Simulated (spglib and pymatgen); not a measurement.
Space group P6₃/mmc (No. 194); a = b = 6.507 Å, c = 10.233 Å, α = β = 90.00°, γ = 120.00°

| atom | site | symmetry | x | y | z |
|---|---|---|---|---|---|
| Sr | 4f | 3m. | 0.6667 | 0.3333 | 0.0605 |
| Mg | 6h | mm2 | 0.1661 | 0.3323 | 0.2500 |
| Mg | 2a | -3m. | 0.0000 | 0.0000 | 0.0000 |

List the spots of the zero-order Laue zone for the beam along [110].

one of each Friedel pair, out to 0.43 1/Å (kinematic intensities, thin crystal, no double diffraction; above 0.5 % of the strongest):

```tsv
hkl	g (1/Å)	d (Å)	I (%)
1 -1 0	0.177	5.635	9.1
002	0.195	5.117	22
1 -1 1	0.203	4.936	4.5
1 -1 -1	0.203	4.936	4.5
1 -1 2	0.264	3.788	11
1 -1 -2	0.264	3.788	11
1 -1 3	0.343	2.918	100
1 -1 -3	0.343	2.918	100
2 -2 0	0.355	2.818	37
2 -2 1	0.368	2.716	69
2 -2 -1	0.368	2.716	69
004	0.391	2.558	64
2 -2 2	0.405	2.468	1.7
2 -2 -2	0.405	2.468	1.7
1 -1 4	0.429	2.329	5.4
1 -1 -4	0.429	2.329	5.4
```

The structure is the DFT-relaxed one (GGA, GGA+U or r2SCAN) of Materials Project entry mp-2572. By spglib and pymatgen, symprec 0.01 Å.
